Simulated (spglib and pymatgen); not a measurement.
Here is the system:

```xyz
18
Lattice="6.5308 0.0000 0.0000 2.5635 6.0186 0.0000 1.6840 2.5361 9.2485" Properties=species:S:1:pos:R:3 pbc="T T T"
K      5.8263     1.2199     3.5487
K      4.9519     7.3349     5.6999
K      6.6201     3.9608     1.5667
K      4.1582     4.5940     7.6818
K      3.5680     4.6475     0.2432
K      7.2103     3.9073     9.0053
K      3.8491     4.2135     4.0795
K      6.9292     4.3413     5.1690
Hf     2.6274     1.5489     2.2705
Hf     8.1508     7.0059     6.9780
O      1.6319     2.7012     3.4922
O      9.1463     5.8535     5.7563
O      5.0236     2.5836     5.9847
O      5.7546     5.9711     3.2638
O      4.2371     2.5495     1.7822
O      6.5412     6.0053     7.4663
O      1.4506     1.1752     0.7584
O      9.3276     7.3796     8.4901
```

Determine the space group and list the independent atoms.

Triclinic, point group -1, Pearson symbol aP18; the primitive cell holds 18 atoms. Sites, in one of the equivalent choices of origin:

Space group P-1 (No. 2); a = 6.531 Å, b = 6.542 Å, c = 9.737 Å, α = 72.10°, β = 80.04°, γ = 66.93°

```tsv
atom	site	symmetry	x	y	z
K	2i	1	0.7771	0.0410	0.3837
K	2i	1	0.7397	0.5867	0.1694
K	2i	1	0.2408	0.7611	0.0263
K	2i	1	0.2738	0.5142	0.4411
Hf	2i	1	0.2786	0.1539	0.2455
O	2i	1	0.0388	0.2897	0.3776
O	2i	1	0.5409	0.1566	0.6471
O	2i	1	0.4647	0.3424	0.1927
O	2i	1	0.1379	0.1607	0.0820
```

Coordinates from mp-1211649 of the Materials Project (computed, not measured). Worked out with spglib and pymatgen to 0.01 Å.
